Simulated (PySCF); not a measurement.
A structure optimised at PBE-D3(BJ)/def2-SVP, used in a PySCF frequency run:

```xyz
13

Si     0.0000     0.0000     0.6747
C     -1.4799    -0.4716    -0.3860
C     -2.6579     0.1843    -0.3625
C      1.4799     0.4716    -0.3860
C      2.6579    -0.1843    -0.3625
H     -0.4234     1.1563     1.5457
H      0.4234    -1.1563     1.5457
H     -1.3726    -1.3286    -1.0781
H     -3.5082    -0.1088    -1.0033
H     -2.8275     1.0484     0.3039
H      1.3726     1.3286    -1.0781
H      3.5082     0.1088    -1.0033
H      2.8275    -1.0484     0.3039
```
Charge 0, spin multiplicity 1.

**Question.** Write its SMILES, formula and point group.

**Answer.** C=C[SiH2]C=C, C₄H₈Si, C2

**Question.** What are its rotational constants (standard atomic weights)?

**Answer.** 11.613, 1.7918, 1.7055 GHz
